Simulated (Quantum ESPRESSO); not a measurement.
Field gradients of KRb2GaCl6 from PBE PAW (JTH datasets; density from pw.x of a modified build of Quantum ESPRESSO, gradients reconstructed from it by a script), 25 Ha, k-mesh 4×4×4 through Γ:

```yaml
crystal:
  lattice:
    - [0.00000, 5.38454, 5.38454]
    - [5.38454, 0.00000, 5.38454]
    - [5.38454, 5.38454, 0.00000]
  atoms:
    - { symbol: K, position: [0.50000, 0.50000, 0.50000] }
    - { symbol: Rb, position: [0.75000, 0.75000, 0.75000] }
    - { symbol: Rb, position: [0.25000, 0.25000, 0.25000] }
    - { symbol: Ga, position: [0.00000, 0.00000, 0.00000] }
    - { symbol: Cl, position: [0.77767, 0.22233, 0.22233] }
    - { symbol: Cl, position: [0.22233, 0.77767, 0.77767] }
    - { symbol: Cl, position: [0.22233, 0.77767, 0.22233] }
    - { symbol: Cl, position: [0.77767, 0.22233, 0.77767] }
    - { symbol: Cl, position: [0.22233, 0.22233, 0.77767] }
    - { symbol: Cl, position: [0.77767, 0.77767, 0.22233] }
```
Geometry: a computed entry of the Materials Project; it was not checked against measured cells. It is KRb2GaCl6 in Fm-3m; whether this form has been observed was not checked. Stability against distortions was not tested.

Vzz is the sum of three terms, each taken along its main axis: the smooth valence density, the ions (nucleus and frozen core) with the augmentation charges of all other spheres, and the all-electron minus smooth density in the atom's own sphere. The split hangs on the datasets.  Cores are frozen. Against all-electron runs on small test molecules, this scheme's |Vzz| missed by −3 to −9 % on Cl.

| site | smooth valence density | ions and other spheres | own sphere | Vzz (a.u.) |
|---|---|---|---|---|
| Cl (atoms 5, 6, 7, 8, 9, 10) | -0.078 | 0.176 | ? | ? |

Fill in the missing entries.


- Cl (atoms 5, 6, 7, 8, 9, 10), own sphere: 1.235
- Cl (atoms 5, 6, 7, 8, 9, 10), Vzz (a.u.): 1.333
